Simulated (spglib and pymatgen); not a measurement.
Simulated powder pattern, Fe Kα, λ = 1.93735 Å (kinematic, ideal powder, no thermal factors, no anomalous dispersion; the 14 strongest lines at most, above 1 %, up to 2θ = 90°):

```json
[
 {"2θ (°)": "22.94", "I/Imax (%)": "25"},
 {"2θ (°)": "32.67", "I/Imax (%)": "15"},
 {"2θ (°)": "40.30", "I/Imax (%)": "100"},
 {"2θ (°)": "46.88", "I/Imax (%)": "54"},
 {"2θ (°)": "52.81", "I/Imax (%)": "12"},
 {"2θ (°)": "58.31", "I/Imax (%)": "6.8"},
 {"2θ (°)": "68.47", "I/Imax (%)": "37"},
 {"2θ (°)": "73.26", "I/Imax (%)": "5.9"},
 {"2θ (°)": "77.95", "I/Imax (%)": "3.2"},
 {"2θ (°)": "82.55", "I/Imax (%)": "43"},
 {"2θ (°)": "87.10", "I/Imax (%)": "14"}
]
```

### Question
To which candidate does the pattern belong?
A. Dy3AlN, Pm-3m (No. 221), a = b = c = 4.7509 Å, α = β = γ = 90.00°
B. Dy3AlC, Pm-3m (No. 221), a = b = c = 4.8703 Å, α = β = γ = 90.00°
C. DyAlZn, P6₃/mmc (No. 194), a = b = 4.4410 Å, c = 7.1773 Å, α = β = 90.00°, γ = 120.00°
D. DyCoC, P4₂/mmc (No. 131), a = b = 3.6238 Å, c = 6.8732 Å, α = β = γ = 90.00°

### Answer
B, Dy3AlC, Pm-3m (No. 221), a = b = c = 4.8703 Å, α = β = γ = 90.00°

Other candidates: Dy3AlN, DFT-relaxed, Materials Project mp-1017557; DyCoC, DFT-relaxed, Materials Project mp-20350; DyAlZn, DFT-relaxed, Materials Project mp-1018674.

Structure: Materials Project mp-29676, relaxed with DFT. By spglib and pymatgen, symprec 0.01 Å.
